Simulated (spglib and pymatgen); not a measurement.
Space group P-1 (No. 2); a = 5.255 Å, b = 8.915 Å, c = 9.029 Å, α = 94.88°, β = 100.37°, γ = 104.85°

```
atom  site  symmetry       x       y       z
----  ----  --------  ------  ------  ------
Na      2i         1  0.3883  0.1709  0.6783
Fe      2i         1  0.2180  0.1073  0.2538
Fe      2i         1  0.6874  0.3847  0.1128
H       2i         1  0.0482  0.6508  0.3442
P       2i         1  0.8311  0.2296  0.4201
P       2i         1  0.0953  0.2492  0.9347
O       2i         1  0.0938  0.1794  0.4411
O       2i         1  0.2861  0.2562  0.0930
O       2i         1  0.5833  0.0895  0.3528
O       2i         1  0.0600  0.0915  0.8382
O       2i         1  0.1597  0.6318  0.6691
O       2i         1  0.1764  0.7267  0.0438
O       2i         1  0.2497  0.3799  0.8524
O       2i         1  0.2107  0.7221  0.4112
```

Problem. Expand the sites to the full conventional cell.

Solution. 28 atoms, in fractional coordinates:

```json
[
 {"atom": "Na", "x": "0.3883", "y": "0.1709", "z": "0.6783"},
 {"atom": "Na", "x": "0.6117", "y": "0.8291", "z": "0.3217"},
 {"atom": "Fe", "x": "0.2180", "y": "0.1073", "z": "0.2538"},
 {"atom": "Fe", "x": "0.7820", "y": "0.8927", "z": "0.7462"},
 {"atom": "Fe", "x": "0.3126", "y": "0.6153", "z": "0.8872"},
 {"atom": "Fe", "x": "0.6874", "y": "0.3847", "z": "0.1128"},
 {"atom": "H", "x": "0.0482", "y": "0.6508", "z": "0.3442"},
 {"atom": "H", "x": "0.9518", "y": "0.3492", "z": "0.6558"},
 {"atom": "P", "x": "0.1689", "y": "0.7704", "z": "0.5799"},
 {"atom": "P", "x": "0.8311", "y": "0.2296", "z": "0.4201"},
 {"atom": "P", "x": "0.0953", "y": "0.2492", "z": "0.9347"},
 {"atom": "P", "x": "0.9047", "y": "0.7508", "z": "0.0653"},
 {"atom": "O", "x": "0.0938", "y": "0.1794", "z": "0.4411"},
 {"atom": "O", "x": "0.9062", "y": "0.8206", "z": "0.5589"},
 {"atom": "O", "x": "0.2861", "y": "0.2562", "z": "0.0930"},
 {"atom": "O", "x": "0.7139", "y": "0.7438", "z": "0.9070"},
 {"atom": "O", "x": "0.4167", "y": "0.9105", "z": "0.6472"},
 {"atom": "O", "x": "0.5833", "y": "0.0895", "z": "0.3528"},
 {"atom": "O", "x": "0.0600", "y": "0.0915", "z": "0.8382"},
 {"atom": "O", "x": "0.9400", "y": "0.9085", "z": "0.1618"},
 {"atom": "O", "x": "0.1597", "y": "0.6318", "z": "0.6691"},
 {"atom": "O", "x": "0.8403", "y": "0.3682", "z": "0.3309"},
 {"atom": "O", "x": "0.1764", "y": "0.7267", "z": "0.0438"},
 {"atom": "O", "x": "0.8236", "y": "0.2733", "z": "0.9562"},
 {"atom": "O", "x": "0.2497", "y": "0.3799", "z": "0.8524"},
 {"atom": "O", "x": "0.7503", "y": "0.6201", "z": "0.1476"},
 {"atom": "O", "x": "0.2107", "y": "0.7221", "z": "0.4112"},
 {"atom": "O", "x": "0.7893", "y": "0.2779", "z": "0.5888"}
]
```

Structure: Materials Project mp-1193301, relaxed with DFT. Analysis: spglib and pymatgen, 0.01 Å.
